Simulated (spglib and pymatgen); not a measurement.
Space group P4/mmm (No. 123); a = b = 3.9851 Å, c = 20.0413 Å, α = β = γ = 90.00°

| atom | site | symmetry | x | y | z |
|---|---|---|---|---|---|
| Hf | 2g | 4mm | 0.0000 | 0.0000 | 0.1959 |
| Hf | 2g | 4mm | 0.0000 | 0.0000 | 0.3991 |
| Pt | 1c | 4/mmm | 0.5000 | 0.5000 | 0.0000 |
| Pt | 2h | 4mm | 0.5000 | 0.5000 | 0.2004 |
| Pt | 2h | 4mm | 0.5000 | 0.5000 | 0.4001 |
| Pt | 4i | 2mm. | 0.0000 | 0.5000 | 0.1013 |
| Pt | 4i | 2mm. | 0.0000 | 0.5000 | 0.3001 |
| Pt | 2e | mmm. | 0.0000 | 0.5000 | 0.5000 |
| Pt | 1a | 4/mmm | 0.0000 | 0.0000 | 0.0000 |

Q: Generate every atomic position in the conventional cell.

A: 20 atoms, in fractional coordinates:

| atom | x | y | z |
|---|---|---|---|
| Hf | 0.0000 | 0.0000 | 0.1959 |
| Hf | 0.0000 | 0.0000 | 0.8041 |
| Hf | 0.0000 | 0.0000 | 0.3991 |
| Hf | 0.0000 | 0.0000 | 0.6009 |
| Pt | 0.5000 | 0.5000 | 0.0000 |
| Pt | 0.5000 | 0.5000 | 0.2004 |
| Pt | 0.5000 | 0.5000 | 0.7996 |
| Pt | 0.5000 | 0.5000 | 0.4001 |
| Pt | 0.5000 | 0.5000 | 0.5999 |
| Pt | 0.0000 | 0.5000 | 0.1013 |
| Pt | 0.0000 | 0.5000 | 0.8987 |
| Pt | 0.5000 | 0.0000 | 0.1013 |
| Pt | 0.5000 | 0.0000 | 0.8987 |
| Pt | 0.0000 | 0.5000 | 0.3001 |
| Pt | 0.0000 | 0.5000 | 0.6999 |
| Pt | 0.5000 | 0.0000 | 0.3001 |
| Pt | 0.5000 | 0.0000 | 0.6999 |
| Pt | 0.0000 | 0.5000 | 0.5000 |
| Pt | 0.5000 | 0.0000 | 0.5000 |
| Pt | 0.0000 | 0.0000 | 0.0000 |

The structure is the DFT-relaxed one (GGA, GGA+U or r2SCAN) of Materials Project entry mp-1224475. By spglib and pymatgen, symprec 0.01 Å.
